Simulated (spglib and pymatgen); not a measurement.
Simulated powder pattern, Fe Kα, λ = 1.93735 Å (kinematic, ideal powder, no thermal factors, no anomalous dispersion; the 14 strongest lines at most, above 1 %, up to 2θ = 90°):

| 2θ (°) | I/Imax (%) |
|---|---|
| 20.57 | 78 |
| 29.26 | 28 |
| 30.29 | 100 |
| 32.80 | 47 |
| 34.88 | 8.7 |
| 39.24 | 8.7 |
| 39.85 | 43 |
| 40.84 | 33 |
| 41.85 | 18 |
| 50.19 | 37 |
| 52.53 | 17 |
| 58.71 | 9.7 |
| 63.01 | 9.0 |
| 74.09 | 15 |

Problem. Pick the candidate that matches the pattern.
A. LiFe(SeO3)2, I-42d (No. 122), a = b = 10.8486 Å, c = 10.1569 Å, α = β = γ = 90.00°
B. LiGa(SeO3)2, I-42d (No. 122), a = b = 10.7340 Å, c = 10.0195 Å, α = β = γ = 90.00°
C. NaFe(SeO3)2, Pnma (No. 62), a = 12.7620 Å, b = 5.4586 Å, c = 8.0535 Å, α = β = γ = 90.00°
D. Li2CrFeO4, C2/m (No. 12), a = 9.8918 Å, b = 2.9747 Å, c = 5.1524 Å, α = γ = 90.00°, β = 99.97°

Solution. A, LiFe(SeO3)2, I-42d (No. 122), a = b = 10.8486 Å, c = 10.1569 Å, α = β = γ = 90.00°

Other candidates: NaFe(SeO3)2, DFT-relaxed, Materials Project mp-880385; Li2CrFeO4, DFT-relaxed, Materials Project mp-768945; LiGa(SeO3)2, DFT-relaxed, Materials Project mp-1198930.

Coordinates from mp-558555 of the Materials Project (computed, not measured). Worked out with spglib and pymatgen to 0.01 Å.
